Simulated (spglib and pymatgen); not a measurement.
This cell was written in a non-standard basis with a shifted origin.

```
Ba2YReO6
1.0
    0.00000     8.47843     0.00000
   -4.23922     4.23922     0.00000
    4.23922     8.47843     4.23922
Ba O Re Y
2 6 1 1
Cartesian
 -1.17952  11.06431   2.93290
 -1.17952  15.30353   2.93290
  0.94009  13.18392   3.06491
 -1.04751   8.94470   0.81329
  0.94009   8.94470   2.80090
 -3.29913   6.69309   0.81329
 -1.31153   4.70549   0.81329
 -3.29913  11.19632   0.81329
 -3.29913  13.18392   0.81329
 -3.29913   8.94471   0.81329
```

Q: What is the symmetry of this crystal? Give space group, standard cell and sites.

A: Cubic, point group m-3m, Pearson symbol cF40; the primitive cell holds 10 atoms. Sites, in one of the equivalent choices of origin:

Space group Fm-3m (No. 225); a = b = c = 8.478 Å, α = β = γ = 90.00°

```tsv
atom	site	symmetry	x	y	z
Ba	8c	-43m	0.2500	0.2500	0.2500
Y	4b	m-3m	0.5000	0.5000	0.5000
Re	4a	m-3m	0.0000	0.0000	0.0000
O	24e	4m.m	0.0000	0.0000	0.2344
```

The structure is the DFT-relaxed one (GGA, GGA+U or r2SCAN) of Materials Project entry mp-6430. Worked out with spglib and pymatgen to 0.01 Å.
